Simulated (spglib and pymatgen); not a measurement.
**TaNi2 in I4/mmm**

Space group I4/mmm (No. 139); a = b = 3.1472 Å, c = 7.8255 Å, α = β = γ = 90.00°

```csv
atom,site,symmetry,x,y,z
Ta,2a,4/mmm,0.0000,0.0000,0.0000
Ni,4e,4mm,0.0000,0.0000,0.3335
```

### Question
What layers does a cut along (101) meet, and what is the surface unit cell?

### Answer
Surface mesh 3.147 Å × 4.501 Å, angle 110.5°, area 13.27 Å². The stacking repeats (up to a lateral shift) every 2.920 Å. Layers (atoms within 0.1 Å grouped), per mesh:

| layer | height (Å) | atoms | gap to next (Å) |
|---|---|---|---|
| 1 | 0.00 | Ni | 0.97 |
| 2 | 0.97 | Ni | 0.97 |
| 3 | 1.95 | Ta | 0.97 |

The structure is the DFT-relaxed one (GGA, GGA+U or r2SCAN) of Materials Project entry mp-1157. (spglib and pymatgen; tolerance 0.01 Å.)
